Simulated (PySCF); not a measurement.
PySCF job for SiH₂I₂, SMILES I[SiH2]I, TDDFT-CAM-B3LYP/def2-SVPD. Coordinates come from a PBE0-D3(BJ)/def2-SVP optimisation. The isomer is the one that the SMILES or the coordinates give; other isomers of the formula were not compared. The def2 effective core potentials stand for the cores of I; spin–orbit coupling is left out.

```python
import numpy as np
from pyscf import gto, scf, dft, tdscf

mol = gto.M(
    atom='''
    Si    0.00000000    0.00000000    1.17396733
    I     2.02106524    0.00000000   -0.19292724
    I    -2.02106525    0.00000000   -0.19292724
    H     0.00000000    1.23072990    2.00737241
    H     0.00000000   -1.23072991    2.00737240
    ''',
    basis='def2-SVPD',
    ecp={'I': 'def2-svp'},
    charge=0,
    spin=0,
    symmetry=True,
    max_memory=1600,
    verbose=4,
)
mf = dft.RKS(mol, xc='cam-b3lyp').density_fit(auxbasis='def2-universal-jkfit')
mf.grids.level = 3
mf.conv_tol = 1e-9
mf.max_cycle = 100
mf.kernel()
mf.grids = dft.Grids(mol).set(level=1).build(with_non0tab=True)  # coarser grid for the response kernel
td = tdscf.TDDFT(mf)
td.singlet = True
td.nstates = 10
td.conv_tol = 1e-4
td.kernel(x0=td.get_init_guess(mf, 15))
td.analyze()
tt = tdscf.TDA(mf)
tt.singlet = False
tt.nstates = 4
tt.conv_tol = 1e-4
tt.kernel(x0=tt.get_init_guess(mf, 9))
tt.analyze(verbose=3)
```

Log of the run:

```
PySCF version 2.14.0

[INPUT] verbose = 4
[INPUT] num. atoms = 5
[INPUT] num. electrons = 66
[INPUT] charge = 0
[INPUT] spin (= nelec alpha-beta = 2S) = 0
[INPUT] symmetry True subgroup None
[INPUT] Mole.unit = angstrom
[INPUT] Symbol           X                Y                Z      unit          X                Y                Z       unit  Magmom
[INPUT]  1 Si     0.000000000000   0.000000000000   1.173967330000 AA    0.000000000000   0.000000000000   2.218476732887 Bohr   0.0
[INPUT]  2 I      2.021065240000   0.000000000000  -0.192927240000 AA    3.819259783478   0.000000000000  -0.364579645568 Bohr   0.0
[INPUT]  3 I     -2.021065250000   0.000000000000  -0.192927240000 AA   -3.819259802376   0.000000000000  -0.364579645568 Bohr   0.0
[INPUT]  4 H      0.000000000000   1.230729900000   2.007372410000 AA    0.000000000000   2.325742444313   3.793384084908 Bohr   0.0
[INPUT]  5 H      0.000000000000  -1.230729910000   2.007372400000 AA    0.000000000000  -2.325742463211   3.793384066011 Bohr   0.0

nuclear repulsion = 260.202257462973
point group symmetry = C2v
symmetry origin: [-8.20946586e-09 -1.54895583e-10 -1.54895641e-10]
symmetry axis x: [ 1.00000000e+00 -1.05639566e-19  2.54559814e-10]
symmetry axis y: [3.57057537e-20 1.00000000e+00 2.74724132e-10]
symmetry axis z: [-2.54559814e-10 -2.74724354e-10  1.00000000e+00]
num. orbitals of irrep A1 = 42
num. orbitals of irrep A2 = 15
num. orbitals of irrep B1 = 31
num. orbitals of irrep B2 = 22
number of shells = 44
number of NR pGTOs = 202
number of NR cGTOs = 110
basis = def2-SVPD
ecp = {'I': 'def2-svp'}


[settings echo left out]
init E= -822.672377391649
HOMO (B2) = -1.00779771774645  LUMO (A1) = -0.917865200084606  gap/eV = 2.44719
cycle= 1 E= -883.124419914497  delta_E= -60.5  |g|= 4.04  |ddm|= 13.6
HOMO (A2) = -0.0396654572158051  LUMO (A1) = -0.0373244883013275  gap/eV = 0.06370
cycle= 2 E= -880.304359307996  delta_E= 2.82  |g|= 4.15  |ddm|= 20.1
HOMO (B2) = -0.175411674709727  LUMO (A1) = -0.0396385293028041  gap/eV = 3.69458
cycle= 3 E= -885.507858320629  delta_E= -5.2  |g|= 1.07  |ddm|= 17.3
HOMO (B1) = -0.311000154787125  LUMO (A1) = -0.0843097358297683  gap/eV = 6.16856
cycle= 4 E= -886.021502190281  delta_E= -0.514  |g|= 0.391  |ddm|= 2.62
HOMO (B1) = -0.308017775352891  LUMO (A1) = -0.0148457151600074  gap/eV = 7.97762
cycle= 5 E= -886.076759461604  delta_E= -0.0553  |g|= 0.118  |ddm|= 0.781
HOMO (B1) = -0.329231876383786  LUMO (A1) = -0.027277076521905  gap/eV = 8.21661
cycle= 6 E= -886.081695885112  delta_E= -0.00494  |g|= 0.0271  |ddm|=  0.2
HOMO (B1) = -0.328860667197766  LUMO (A1) = -0.024354694266755  gap/eV = 8.28603
cycle= 7 E= -886.082017987646  delta_E= -0.000322  |g|= 0.008  |ddm|= 0.0626
HOMO (B1) = -0.328515383542529  LUMO (A1) = -0.0244274679822225  gap/eV = 8.27465
cycle= 8 E= -886.082048099059  delta_E= -3.01e-05  |g|= 0.00095  |ddm|= 0.0166
HOMO (B1) = -0.328422727533638  LUMO (A1) = -0.0244638757492871  gap/eV = 8.27114
cycle= 9 E= -886.082048906088  delta_E= -8.07e-07  |g|= 0.000141  |ddm|= 0.00321
HOMO (B1) = -0.328444596153227  LUMO (A1) = -0.0244677017232953  gap/eV = 8.27163
cycle= 10 E= -886.082048935858  delta_E= -2.98e-08  |g|= 2.53e-05  |ddm|= 0.000778
HOMO (B1) = -0.328444257693366  LUMO (A1) = -0.0244661129184893  gap/eV = 8.27167
cycle= 11 E= -886.082048936501  delta_E= -6.43e-10  |g|= 7.87e-06  |ddm|= 0.000111
HOMO (B1) = -0.328445419116812  LUMO (A1) = -0.0244659371554497  gap/eV = 8.27170
Extra cycle  E= -886.082048936536  delta_E= -3.5e-11  |g|= 3.92e-06  |ddm|= 2.61e-05
converged SCF energy = -886.082048936536
tot grids = 27408


******** <class 'pyscf.tdscf.rks.TDDFT'> for <class 'pyscf.df.df_jk.DFSymAdaptedRKS'> ********
nstates = 10 singlet
deg_eia_thresh = 1.000e-03
wfnsym = None
conv_tol = 0.0001
eigh lindep = 1e-12
eigh level_shift = 0
eigh max_cycle = 100


Excitation energies (eV)
[5.13314661 5.19016403 5.26206801 5.47876086 6.23406824 6.31204166
 6.46299685 6.76854591 6.94636588 7.09995915]

** Singlet excitation energies and oscillator strengths **
Excited State   1:   B1      5.13315 eV    241.54 nm  f=0.0440
      30 -> 35       -0.18266
      33 -> 34       -0.66833
Excited State   2:   B2      5.19016 eV    238.88 nm  f=0.0071
      31 -> 35       -0.14397
      32 -> 34       -0.67921
Excited State   3:   A2      5.26207 eV    235.62 nm  f=0.0000
      31 -> 34        0.67170
      32 -> 35        0.17507
Excited State   4:   A1      5.47876 eV    226.30 nm  f=0.0097
      30 -> 34       -0.65108
      33 -> 35       -0.23687
Excited State   5:   A1      6.23407 eV    198.88 nm  f=0.0093
      30 -> 34        0.24022
      33 -> 35       -0.63089
      33 -> 39        0.14265
Excited State   6:   A2      6.31204 eV    196.42 nm  f=0.0000
      31 -> 34       -0.16646
      31 -> 37        0.10676
      32 -> 35        0.64931
      32 -> 39       -0.15570
Excited State   7:   B2      6.46300 eV    191.84 nm  f=0.0145
      31 -> 35        0.65719
      31 -> 39       -0.14467
      32 -> 34       -0.13213
      32 -> 37        0.11583
Excited State   8:   B1      6.76855 eV    183.18 nm  f=0.0276
      29 -> 34       -0.11501
      30 -> 35        0.61825
      30 -> 39       -0.11553
      33 -> 34       -0.15164
      33 -> 36       -0.14768
      33 -> 37        0.13520
Excited State   9:   B1      6.94637 eV    178.49 nm  f=0.0704
      29 -> 34        0.14970
      30 -> 39        0.11604
      33 -> 36       -0.65058
      33 -> 40       -0.10366
Excited State  10:   B2      7.09996 eV    174.63 nm  f=0.0696
      31 -> 39       -0.11131
      32 -> 36        0.66988

** Transition electric dipole moments (AU) **
state          X           Y           Z        Dip. S.      Osc.
  1        -0.5913      0.0000     -0.0000      0.3497      0.0440
  2        -0.0000     -0.2367     -0.0000      0.0560      0.0071
  3        -0.0000      0.0000      0.0000      0.0000      0.0000
  4        -0.0000     -0.0000     -0.2687      0.0722      0.0097
  5        -0.0000      0.0000     -0.2471      0.0611      0.0093
  6        -0.0000      0.0000      0.0000      0.0000      0.0000
  7         0.0000      0.3024     -0.0000      0.0914      0.0145
  8        -0.4080      0.0000     -0.0000      0.1665      0.0276
  9         0.6433      0.0000      0.0000      0.4138      0.0704
 10         0.0000     -0.6325      0.0000      0.4000      0.0696

WARN: ECP detected. Skipping calculation of transition velocity and magnetic dipole moments, which have not yet been implemented.



******** <class 'pyscf.tdscf.rks.TDA'> for <class 'pyscf.df.df_jk.DFSymAdaptedRKS'> ********
nstates = 4 triplet
deg_eia_thresh = 1.000e-03
wfnsym = None
conv_tol = 0.0001
eigh lindep = 1e-12
eigh level_shift = 0
eigh max_cycle = 100


Excitation energies (eV)
[4.59419542 4.78883961 4.85892972 5.02274833]

** Triplet excitation energies and oscillator strengths **
Excited State   1:   B1      4.59420 eV    269.87 nm  f=0.0000
Excited State   2:   B2      4.78884 eV    258.90 nm  f=0.0000
Excited State   3:   A2      4.85893 eV    255.17 nm  f=0.0000
Excited State   4:   A1      5.02275 eV    246.85 nm  f=0.0000
```

Self-consistency was reached.

Cost: around 2.3 core-minutes (rough).
